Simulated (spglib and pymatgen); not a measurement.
# Y(CoB)2 in I4/mmm

Space group I4/mmm (No. 139); a = b = 3.5344 Å, c = 9.4117 Å, α = β = γ = 90.00°

```
atom  site  symmetry       x       y       z
----  ----  --------  ------  ------  ------
Y       2a     4/mmm  0.0000  0.0000  0.0000
Co      4d      -4m2  0.0000  0.5000  0.2500
B       4e       4mm  0.0000  0.0000  0.3453
```

In the conventional cell, repeated periodically, the B atom at (0.0000, 0.0000, 0.3453) of the first cell is removed; no atom relaxes.

Which space group has the crystal after this change?

Tetragonal, point group 4mm (order 8, from 16), Pearson symbol tP9. (No energy is implied.) Sites in one of the equivalent settings:

Space group P4mm (No. 99); a = b = 3.534 Å, c = 9.412 Å, α = β = γ = 90.00°

```
atom  site  symmetry       x       y       z
----  ----  --------  ------  ------  ------
Y       1a       4mm  0.0000  0.0000  0.0000
Co      2c      2mm.  0.0000  0.5000  0.2500
B       1b       4mm  0.5000  0.5000  0.1547
Y       1b       4mm  0.5000  0.5000  0.5000
Co      2c      2mm.  0.0000  0.5000  0.7500
B       1a       4mm  0.0000  0.0000  0.6547
B       1b       4mm  0.5000  0.5000  0.8453
```

Structure: Materials Project mp-3515, relaxed with DFT. (spglib and pymatgen; tolerance 0.01 Å.)
